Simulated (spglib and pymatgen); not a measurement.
A powder of YFe3 is trigonal.

Simulated powder pattern, Cu Kα, λ = 1.54184 Å (kinematic, ideal powder, no thermal factors, no anomalous dispersion; the 18 strongest lines at most, above 1 %, up to 2θ = 90°):

```
2θ (°)  I/Imax (%)
------  ----------
32.68           28
34.86           37
35.76           24
40.65           34
41.18           12
41.57          100
43.24          9.7
44.73           39
45.82           13
61.14          9.0
62.51          6.5
63.09          9.0
65.11          8.7
67.10           22
68.40          5.5
68.49           11
70.25          6.4
73.62           22
```

Q: Assign Miller indices and find the cell.

A: Centring R, a = b = 5.147 Å, c = 24.315 Å, α = β = 90.00°, γ = 120.00°. Lines: 32.68° (1 0 -1 7), 34.86° (1 1 -2 0), 35.76° (0 1 -1 8), 40.65° (0 2 -2 1), 41.18° (2 0 -2 2), 41.57° (1 1 -2 6), 43.24° (0 2 -2 4), 44.73° (2 0 -2 5)+(0 0 0 12), 45.82° (0 1 -1 11), 61.14° (2 1 -3 7), 62.51° (3 0 -3 0), 63.09° (1 2 -3 8), 65.11° (0 2 -2 13), 67.10° (0 3 -3 6)+(3 0 -3 6), 68.40° (1 1 -2 15), 68.49° (2 0 -2 14), 70.25° (1 2 -3 11), 73.62° (2 2 -4 0). The structure behind the pattern has space group R-3m, hexagonal axes (No. 166); the lines alone need not fix it.

Structure: Materials Project mp-1102392, relaxed with DFT. Worked out with spglib and pymatgen to 0.01 Å.
